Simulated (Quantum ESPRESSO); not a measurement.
# YbRh: energy against a fixed spin moment, part 2 of 2

How stiff is the total moment of YbRh, and does E(M) have further minima?

Quantum ESPRESSO 7.5; PBE; plane waves with SSSP 1.3 efficiency PBE potentials, no spin-orbit coupling.

So far, absolute magnetization (μB): step 2 (the free run) 0.369; step 4 (tot magnetization 0.159, fixed moment 0.159 μB a cell) 0.175; step 5 (tot magnetization 0.317, fixed moment 0.317 μB a cell) 0.337.

### Step 6. An input with a fault

One input was spoiled on purpose, to see how the program answers.

pw.in reads:

```
&CONTROL
  calculation = 'scf'
  prefix = 'pwscf'
  outdir = './tmp'
  pseudo_dir = './pseudo'
  disk_io = 'nowf'
/
&SYSTEM
  ibrav = 0
  nat = 2
  ntyp = 2
  ecutwfc = 60
  ecutrho = 400
  nbnd = 29
  occupations = 'smearing'
  smearing = 'fd'
  degauss = 0.00734986
  nspin = 2
  starting_magnetization(1) = 0.0417
  starting_magnetization(2) = 0
/
&ELECTRONS
  conv_thr = 4d-09
  electron_maxstep = 60
  mixing_beta = 0.3
/
ATOMIC_SPECIES
Yb    173.0540 Yb.paw.z_24.atompaw.wentzcovitch.v1.2.upf
Rh    102.9055 Rh_ONCV_PBE-1.0.oncvpsp.upf
CELL_PARAMETERS bohr
   3.3207540000    0.0000000000    0.0000000000
   0.0000000000    3.3207540000    0.0000000000
   0.0000000000    0.0000000000    3.3207540000
ATOMIC_POSITIONS crystal
Yb      0.5000000000    0.5000000000    0.5000000000
Rh      0.0000000000    0.0000000000    0.0000000000
K_POINTS automatic
8 8 8 0 0 0
```

On the command line:

```sh
$ OMP_NUM_THREADS=1 mpirun -n 2 pw.x -nk 2 -in pw.in > pw.out
```

The log of the run:

```text
[banner, memory and clock lines left out]
Program PWSCF v.7.5 starts

     file Yb.paw.z_24.atompaw.wentzcovitch.v1.2.upf: wavefunction(s)  6S 0P 5D 0D 4F 0F renormalized
     Message from routine setup:
     using ibrav=0 with symmetry is DISCOURAGED, use correct ibrav instead

     bravais-lattice index     =            0
     lattice parameter (alat)  =       3.3208  a.u.
     unit-cell volume          =      36.6193 (a.u.)^3
     number of atoms/cell      =            2
     number of atomic types    =            2
     number of electrons       =        41.00
     number of Kohn-Sham states=           29
     kinetic-energy cutoff     =      60.0000  Ry
     charge density cutoff     =     400.0000  Ry
     scf convergence threshold =      4.0E-09
     mixing beta               =       0.3000
     number of iterations used =            8  plain     mixing
     Exchange-correlation= PBE
                           (   1   4   3   4   0   0   0)

     [... lines left out ...]
     PseudoPot. # 1 for Yb read from file:
     Yb.paw.z_24.atompaw.wentzcovitch.v1.2.upf
     Pseudo is Projector augmented-wave + core cor, Zval = 24.0

     PseudoPot. # 2 for Rh read from file:
     Rh_ONCV_PBE-1.0.oncvpsp.upf
     Pseudo is Norm-conserving, Zval = 17.0

     atomic species   valence    mass     pseudopotential
     Yb               24.00   173.05400     Yb( 1.00)
     Rh               17.00   102.90550     Rh( 1.00)

     Starting magnetic structure
     atomic species   magnetization
     Yb              0.042
     Rh              0.000

     48 Sym. Ops., with inversion, found

   Cartesian axes

     site n.     atom                  positions (alat units)
         1        Yb     tau(   1) = (   0.5000000   0.5000000   0.5000000  )
         2        Rh     tau(   2) = (   0.0000000   0.0000000   0.0000000  )

     number of k points=    35  Fermi-Dirac smearing, width (Ry)=  0.0073

     Dense  grid:     4945 G-vectors     FFT dimensions: (  24,  24,  24)

     Smooth grid:     2325 G-vectors     FFT dimensions: (  18,  18,  18)

     Generating pointlists ...
     new r_m :   0.3572 (alat units)  1.1863 (a.u.) for type    1
     new r_m :   0.3572 (alat units)  1.1863 (a.u.) for type    2

     Initial potential from superposition of free atoms

     starting charge      40.9956, renormalised to      41.0000
     Starting wfcs are   42 randomized atomic wfcs
     Checking if some PAW data can be deallocated...

     Self-consistent Calculation

     iteration #  1     ecut=    60.00 Ry     beta= 0.30
     Davidson diagonalization with overlap
     ethr =  1.00E-02,  avg # of iterations =  6.4

     Threshold (ethr) on eigenvalues was too large:
     Diagonalizing with lowered threshold

     Davidson diagonalization with overlap
     ethr =  8.34E-04,  avg # of iterations =  2.5

     total energy              =   -1204.20317160 Ry
     estimated scf accuracy    <       0.33200799 Ry

     total magnetization       =     0.07 Bohr mag/cell
     absolute magnetization    =     0.07 Bohr mag/cell

     [... further iterations left out ...]

     iteration # 15     ecut=    60.00 Ry     beta= 0.30
     Davidson diagonalization with overlap
     ethr =  1.66E-11,  avg # of iterations =  4.3

     Magnetic moment per site  (integrated on atomic sphere of radius R)
     atom   1 (R=0.357)  charge= 17.5596  magn= -0.0000
     atom   2 (R=0.357)  charge= 11.1307  magn= -0.0000

     End of self-consistent calculation

     [... lines left out ...]
     the Fermi energy is   145.0255 ev

!    total energy              =   -1204.84678439 Ry
     estimated scf accuracy    <          8.9E-11 Ry
     smearing contrib. (-TS)   =      -0.00018920 Ry
     internal energy E=F+TS    =   -1204.84659520 Ry

     The total energy is F=E-TS. E is the sum of the following terms:
     one-electron contribution =     259.61704942 Ry
     hartree contribution      =      31.96163821 Ry
     xc contribution           =     -73.06656821 Ry
     ewald contribution        =    -936.12537134 Ry
     one-center paw contrib.   =    -487.23334328 Ry

     total magnetization       =     0.00 Bohr mag/cell
     absolute magnetization    =     0.00 Bohr mag/cell

     convergence has been achieved in  15 iterations
```

The job ended after 28 s (2 MPI ranks of Arm Neoverse V2, shared host; peak memory 0.23 GiB; 55 s of CPU time).

Convergence was reached, yet the input spoils the result.

The fault in the input: cell vectors in angstrom declared as bohr.

Side by side:

```csv
quantity,this run,same start on sound input,difference
largest moment (μB),0,0.33306,-0.333
magnetization (μB),0,0.351,-0.351
absolute magnetization (μB),0,0.369,-0.369
```

The two runs differ clearly in the largest moment: 0 μB against 0.333 μB.

### Step 7. The curve

The runs not shown differ in the target, the start and the number of states alone. The point at 0.35 μB is the free run, entered with slope zero.

Table of energy over the lowest by total spin moment:

```
total spin moment (μB a cell)  energy over the lowest (meV a cell)
                        0.000                                 3.15
                        0.159                                 2.06
                        0.317                                0.124
                        0.351                                    0
                        0.476                                 2.94
                        0.634                                 20.5
                        0.793                                 56.5
                        0.951                                  110
```

The dE/dM by total spin moment:

```
total spin moment (μB a cell)  dE/dM (meV/μB)
                        0.000          0.0131
                        0.159           -12.5
                        0.317           -6.79
                        0.351               0
                        0.476            55.6
                        0.634             168
                        0.793             285
                        0.951             381
```

Largest site moment against total spin moment:

```
total spin moment (μB a cell)  largest site moment (μB)
                        0.000                    3.4e-5
                        0.159                     0.158
                        0.317                     0.304
                        0.351                     0.333
                        0.476                     0.421
                        0.634                     0.495
                        0.793                     0.548
                        0.951                     0.584
```

### Step 8. Outcome

| Item | Value |
| --- | --- |
| moment of the free run | 0.35 μB a cell |
| energy at zero total moment | 3.15 meV a cell over the lowest |
| ΔE/ΔM² from the lowest point to 0.63 and to 0.16 μB | 256 and 56 meV/μB² |

What this shows: At zero total moment the site moments vanish, so the 3.1 meV a cell is the energy of forming them. The points show one minimum alone. The cell holds one seeded atom, so opposed orders, which may lie lower, cannot form in it. Open 4f shells have many stationary orbital fillings, so the state need not be the lowest, and spin-only moments miss the orbital part. Without a U the 4f states are treated as itinerant, which they seldom are. Energies are free energies at an electronic temperature of 1160 K, which lowers moments and differences where the moments are itinerant.

[Logs and program files are shortened in this print: banners, set-up blocks, solver, clock and traceback lines can be left out without a mark of their own.]

[Logs are printed without paths, hosts, clocks, repeated set-up lines and the standing remarks that a program may print on its own settings, such as how far it seeks lower states.]

[Hosts, paths, dates, database ids (printed as entryN), source tags and the programs' standing remarks are cut or masked in the printed files.]

[Where a cell is said to come from a database of computed structures, the database is the Materials Project.]
